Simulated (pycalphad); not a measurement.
Effect of Zn content in Cu-Zn

Computed with pycalphad from the COST 507 light-alloy database (1999), at 1 atm. No gas phase is included, though pure Zn would boil below 1055 °C. The database dates from 1999; later assessments differ in places, in temperatures and in the compounds included. Amounts are mole fractions of atoms. Kinetics are ignored, which matters at the lower temperatures.

```csv
alloy,liquidus (°C),first solid,solidus (°C),phases at 77 °C
Cu-7.83Zn (at.%),1055,FCC_A1,1045,FCC_A1 1.00
Cu-15.65Zn (at.%),1021,FCC_A1,1002,FCC_A1 1.00
Cu-31.3Zn (at.%),(withheld),FCC_A1,(withheld),(withheld)
```

Question: Complete the blanks.

Answer: 
- Cu-31.3Zn (at.%), liquidus (°C): 938
- Cu-31.3Zn (at.%), solidus (°C): 906
- Cu-31.3Zn (at.%), phases at 77 °C: FCC_A1 0.93, BCC_B2 0.07

FCC_A1 is fcc; BCC_B2 is ordered bcc (B2).
